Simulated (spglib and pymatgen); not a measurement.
**Cs2ErCl5 in Pnma**

Space group Pnma (No. 62); a = 9.5266 Å, b = 7.4444 Å, c = 15.2899 Å, α = 90.00°, β = 90.00°, γ = 90.00°

```csv
atom,site,symmetry,x,y,z
Cs,4c,.m.,0.1651,0.2500,0.4161
Cs,4c,.m.,0.0268,0.7500,0.2112
Er,4c,.m.,0.1783,0.2500,0.0652
Cl,4c,.m.,0.0192,0.2500,0.2006
Cl,8d,1,0.1654,0.0034,0.6185
Cl,4c,.m.,0.2102,0.7500,0.4090
Cl,4a,-1,0.0000,0.0000,0.0000
```

Task: Expand the sites to the full conventional cell.

Result: 32 atoms, in fractional coordinates:

| atom | x | y | z |
|---|---|---|---|
| Cs | 0.1651 | 0.2500 | 0.4161 |
| Cs | 0.3349 | 0.7500 | 0.9161 |
| Cs | 0.6651 | 0.2500 | 0.0839 |
| Cs | 0.8349 | 0.7500 | 0.5839 |
| Cs | 0.0268 | 0.7500 | 0.2112 |
| Cs | 0.4732 | 0.2500 | 0.7112 |
| Cs | 0.5268 | 0.7500 | 0.2888 |
| Cs | 0.9732 | 0.2500 | 0.7888 |
| Er | 0.1783 | 0.2500 | 0.0652 |
| Er | 0.3217 | 0.7500 | 0.5652 |
| Er | 0.6783 | 0.2500 | 0.4348 |
| Er | 0.8217 | 0.7500 | 0.9348 |
| Cl | 0.0192 | 0.2500 | 0.2006 |
| Cl | 0.4808 | 0.7500 | 0.7006 |
| Cl | 0.5192 | 0.2500 | 0.2994 |
| Cl | 0.9808 | 0.7500 | 0.7994 |
| Cl | 0.1654 | 0.0034 | 0.6185 |
| Cl | 0.1654 | 0.4966 | 0.6185 |
| Cl | 0.3346 | 0.5034 | 0.1185 |
| Cl | 0.3346 | 0.9966 | 0.1185 |
| Cl | 0.6654 | 0.0034 | 0.8815 |
| Cl | 0.6654 | 0.4966 | 0.8815 |
| Cl | 0.8346 | 0.5034 | 0.3815 |
| Cl | 0.8346 | 0.9966 | 0.3815 |
| Cl | 0.2102 | 0.7500 | 0.4090 |
| Cl | 0.2898 | 0.2500 | 0.9090 |
| Cl | 0.7102 | 0.7500 | 0.0910 |
| Cl | 0.7898 | 0.2500 | 0.5910 |
| Cl | 0.0000 | 0.0000 | 0.0000 |
| Cl | 0.0000 | 0.5000 | 0.0000 |
| Cl | 0.5000 | 0.0000 | 0.5000 |
| Cl | 0.5000 | 0.5000 | 0.5000 |

The structure is the DFT-relaxed one (GGA, GGA+U or r2SCAN) of Materials Project entry mp-1214000. (spglib and pymatgen; tolerance 0.01 Å.)
